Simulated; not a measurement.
Unnamed-code run on a (111) slab of CdF2 (cut from a parent of space group no. 225; 9 atoms in the cell): self-consistent single point.

Computed with PBEsol, default PAW files made with PBE (plane waves; the unnamed code).

```
CELL_PARAMETERS angstrom
      3.79987     0.00000     0.00000
      1.89994     3.29079     0.00000
      0.00000     0.00000    21.75650
ATOMIC_POSITIONS crystal
  Cd 0.00000 0.00000 0.35739
  Cd 0.33333 0.33333 0.50000
  Cd 0.66667 0.66667 0.64260
  F  0.66667 0.66667 0.32174
  F  0.33333 0.33333 0.39305
  F  0.00000 0.00000 0.46435
  F  0.66667 0.66667 0.53565
  F  0.33333 0.33333 0.60695
  F  0.00000 0.00000 0.67826
```

Reference input (self-consistent single point, DFT, PBEsol, plane waves, default PAW files made with PBE): basis.ecutwfc = 420 eV; kpoints.mp_grid.grid = 7 7 1; hamiltonian.xc = pbesol; hamiltonian.pseudopotentials = {kind: paw} (the program's default PAW files); scf.occupations.method = fermi_dirac; scf.occupations.width = 0.02 eV. This run's input differs from it in these lines:

Input for the unnamed code:
```diff
@@ -16,3 +16,3 @@
 basis:
-  ecutwfc: 420.0 eV
+  ecutwfc: 355.0 eV
 kpoints:
```

Log, with long lists cut:

```
SCF iter   1: F=—  HF=-29356.484363 eV  |F-HF|=—  |Δ(HF+E_count)|=         —  Δρ=1.35e-2  dr2=2.56e-1  ethr=1.77e-3  ⟨swp⟩=7.8  Hψ=2216  notcnv=0  defer=3
all-band conjugate gradients solve this SCF's bands
preconditioner: auto → Resta (q_TF=auto, 2.317 Å⁻¹)
SCF iter   2: F=—  HF=-29356.414134 eV  |F-HF|=—  |Δ(HF+E_count)|=   7.02e-2  Δρ=3.06e-3  dr2=1.57e-2  ethr=2.51e-4  ⟨swp⟩=2.2  Hψ=956  notcnv=0  defer=22
   [... lines left out ...]
SCF iter   6: F=—  HF=-29356.412704 eV  |F-HF|=—  |Δ(HF+E_count)|=   2.06e-4  Δρ=4.04e-5  dr2=4.04e-6  ethr=4.08e-8  ⟨swp⟩=2.0  Hψ=814  notcnv=0  defer=22
SCF iter   7: F=—  HF=-29356.412708 eV  |F-HF|=—  |Δ(HF+E_count)|=   4.41e-6  Δρ=1.87e-5  dr2=6.56e-7  ethr=3.96e-9  ⟨swp⟩=2.0  Hψ=834  notcnv=0  defer=22
SCF iter   8: F=—  HF=-29356.412708 eV  |F-HF|=—  |Δ(HF+E_count)|=   1.27e-7  Δρ=7.46e-6  dr2=1.05e-7  ethr=6.44e-10  ⟨swp⟩=2.0  Hψ=786  notcnv=0  defer=22
SCF iter   9: F=-29356.412709 eV  HF=-29356.412709 eV  |F-HF|=1.76e-8  |Δ(HF+E_count)|=   2.16e-7  Δρ=1.57e-6  dr2=4.99e-9  ethr=9.80e-11  ⟨swp⟩=14.1  Hψ=2092  notcnv=0
SCF 1 converged in 9 iterations: F = -29356.412709 eV  dr2 = 4.99e-9
Free energy (F): -29356.412709 eV
Internal energy: -29356.412709 eV  (E = F + TS)
E sigma→0 (E₀):  -29356.412709 eV
Fermi energy:    -0.341751 eV
--- Forces (eV/Å), atoms counted from 1 ---
  atom   1  Cd     0.00000000    -0.00000000     0.01971018
  atom   2  Cd    -0.00000000     0.00000000     0.00000000
  atom   3  Cd     0.00000000     0.00000000    -0.01971018
  atom   4  F      0.00000000    -0.00000000    -0.05837470
  atom   5  F      0.00000000     0.00000000    -0.01835215
  atom   6  F     -0.00000000    -0.00000000     0.00371679
  atom   7  F      0.00000000     0.00000000    -0.00371679
  atom   8  F      0.00000000    -0.00000000     0.01835215
  atom   9  F      0.00000000     0.00000000     0.05837470
--- Stress (GPa, compression-positive) ---
       -1.845041      -0.000000       0.000000
       -0.000000      -1.845041       0.000000
        0.000000       0.000000       0.235187
  P = ⅓ Tr σ = -1.1516 GPa (-11.516 kbar)
  The stress holds the Pulay correction. Without it, at fixed plane waves, as pw.x and ABINIT print it: P = -4.4565 GPa
```

The run converged in 9 iterations. Against the reference run the free energy goes up by 64.8 meV/atom, the largest force stays at 0.058 eV/Å and the gap on the mesh hardly changes (3.218 to 3.215 eV).

The starting cell has typed, rounded lattice constants, without a prior relaxation at this level. The slab is cut from that crystal, and its faces are unrelaxed. Its lattice was rescaled by up to half a per cent. Spin polarisation is off, though cut faces can carry moments; a gap of a slab can lie between surface states. The cutoff lies below the one recommended for these files.
